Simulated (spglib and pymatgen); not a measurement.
## Rb2WO4 in C2/m

Space group C2/m (No. 12); a = 12.8631 Å, b = 6.2904 Å, c = 7.8907 Å, α = γ = 90.00°, β = 116.00°

```csv
atom,site,symmetry,x,y,z
Rb,4i,m,0.1550,0.0000,0.7468
Rb,4i,m,0.0107,0.5000,0.2362
W,4i,m,0.1754,0.0000,0.2248
O,8j,1,0.1423,0.2323,0.0795
O,4i,m,0.3280,0.0000,0.3756
O,4i,m,0.0919,0.0000,0.3568
```

Problem. List all atoms of the conventional cell.

Solution. 28 atoms, in fractional coordinates:

```tsv
atom	x	y	z
Rb	0.1550	0.0000	0.7468
Rb	0.3450	0.5000	0.2532
Rb	0.6550	0.5000	0.7468
Rb	0.8450	0.0000	0.2532
Rb	0.0107	0.5000	0.2362
Rb	0.4893	0.0000	0.7638
Rb	0.5107	0.0000	0.2362
Rb	0.9893	0.5000	0.7638
W	0.1754	0.0000	0.2248
W	0.3246	0.5000	0.7752
W	0.6754	0.5000	0.2248
W	0.8246	0.0000	0.7752
O	0.1423	0.2323	0.0795
O	0.1423	0.7677	0.0795
O	0.3577	0.2677	0.9205
O	0.3577	0.7323	0.9205
O	0.6423	0.2677	0.0795
O	0.6423	0.7323	0.0795
O	0.8577	0.2323	0.9205
O	0.8577	0.7677	0.9205
O	0.1720	0.5000	0.6244
O	0.3280	0.0000	0.3756
O	0.6720	0.0000	0.6244
O	0.8280	0.5000	0.3756
O	0.0919	0.0000	0.3568
O	0.4081	0.5000	0.6432
O	0.5919	0.5000	0.3568
O	0.9081	0.0000	0.6432
```

Structure: Materials Project mp-18864, relaxed with DFT. Analysis: spglib and pymatgen, 0.01 Å.
